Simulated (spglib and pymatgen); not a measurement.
```
ErInCu4
1.0
    0.00000     3.56796     3.56796
    3.56796     0.00000     3.56796
    3.56796     3.56796     0.00000
Er In Cu
1 1 4
Direct
  0.25000   0.25000   0.25000
  0.00000   0.00000   0.00000
  0.12440   0.62520   0.62520
  0.62520   0.12440   0.62520
  0.62520   0.62520   0.12440
  0.62520   0.62520   0.62520
```

Problem. Give the reciprocal lattice vectors (with 2π) and the volume of the Brillouin zone.

Solution. rows in 1/Å:
```
-0.8805   0.8805   0.8805
 0.8805  -0.8805   0.8805
 0.8805   0.8805  -0.8805
```

Zone volume 2.731 Å⁻³.

Problem. How many irreducible k-points remain of a Γ-centred 8×8×8 mesh, with time reversal?

Solution. 29 of 512.

Structure: Materials Project mp-1206262, relaxed with DFT. Analysis: spglib and pymatgen, 0.01 Å.
